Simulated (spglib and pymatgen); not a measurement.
```cif
data_Ca2F12Tb2
_chemical_formula_sum 'Ca2 Tb2 F12'
_space_group_name_H-M_alt 'P42/m'
_space_group_IT_number 84
_space_group_name_Hall '-P 4c'
_cell_length_a 5.47284
_cell_length_b 5.47284
_cell_length_c 7.96147
_cell_angle_alpha 90.000
_cell_angle_beta 90.000
_cell_angle_gamma 90.000
loop_
_atom_site_label
_atom_site_type_symbol
_atom_site_symmetry_multiplicity
_atom_site_Wyckoff_symbol
_atom_site_fract_x
_atom_site_fract_y
_atom_site_fract_z
_atom_site_occupancy
Ca1 Ca 2 a 0.00000 0.00000 0.00000 1
Tb1 Tb 2 f 0.50000 0.50000 0.25000 1
F1 F 8 k 0.20108 0.24689 0.32291 1
F2 F 4 j 0.31410 0.33652 0.00000 1
```

Question: State what symmetry allows for the dielectric, piezoelectric and elastic tensors.

Answer: 
- Point group = 4/m
- Centre of inversion = yes
- Chiral (Sohncke) group = no
- Spontaneous polarisation = forbidden
- Dielectric tensor = 2 independent; non-zero ε11, ε22, ε33
- Piezoelectric tensor = all zero
- Elastic tensor = 7 independent; non-zero C11, C12, C13, C16, C22, C23, C26, C33, C44, C55, C66

(Cartesian frame: a along x, b in the xy plane; Voigt indices.)

Coordinates from mp-20154 of the Materials Project (computed, not measured). (spglib and pymatgen; tolerance 0.01 Å.)
